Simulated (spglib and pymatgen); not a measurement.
```cif
data_B12Ce12Ir30
_chemical_formula_sum 'Ce12 B12 Ir30'
_space_group_name_H-M_alt 'R-3m :H'
_space_group_IT_number 166
_space_group_name_Hall '-R 3 2"'
_cell_length_a 5.50885
_cell_length_b 5.50885
_cell_length_c 31.74933
_cell_angle_alpha 90.000
_cell_angle_beta 90.000
_cell_angle_gamma 120.000
loop_
_atom_site_label
_atom_site_type_symbol
_atom_site_symmetry_multiplicity
_atom_site_Wyckoff_symbol
_atom_site_fract_x
_atom_site_fract_y
_atom_site_fract_z
_atom_site_occupancy
Ce1 Ce 6 c 0.00000 0.00000 0.15216 1
Ce2 Ce 6 c 0.00000 0.00000 0.05128 1
B1 B 6 c 0.00000 0.00000 0.38244 1
B2 B 6 c 0.00000 0.00000 0.28336 1
Ir1 Ir 18 h 0.00475 0.50237 0.09594 1
Ir2 Ir 9 e 0.00000 0.50000 0.00000 1
Ir3 Ir 3 b 0.00000 0.00000 0.50000 1
```

Task: Do the factor-group analysis of the Γ-point phonons.

Result: Point group -3m, 18 atoms in the primitive cell, 54 modes. Γ = 6A1g + A2g + 7Eg + 2A1u + 9A2u + 11Eu. Acoustic: A2u + Eu. IR active: 8A2u + 10Eu. Raman active: 6A1g + 7Eg. Silent: A2g + 2A1u. (Labels as in phonopy's character tables, standard setting.)…

Task: Can this crystal be polar, piezoelectric or chiral, and how many independent tensor components has it?

Result: 
```
Property                                                                                              Result
------------------------  ----------------------------------------------------------------------------------
Point group                                                                                              -3m
Centre of inversion                                                                                      yes
Chiral (Sohncke) group                                                                                    no
Spontaneous polarisation                                                                           forbidden
Dielectric tensor                                                      2 independent; non-zero ε11, ε22, ε33
Piezoelectric tensor                                                                                all zero
Elastic tensor            6 independent; non-zero C11, C12, C13, C14, C22, C23, C24, C33, C44, C55, C56, C66
```

(Cartesian frame: a along x, b in the xy plane; Voigt indices.)

Structure: Materials Project mp-30898, relaxed with DFT. By spglib and pymatgen, symprec 0.01 Å.
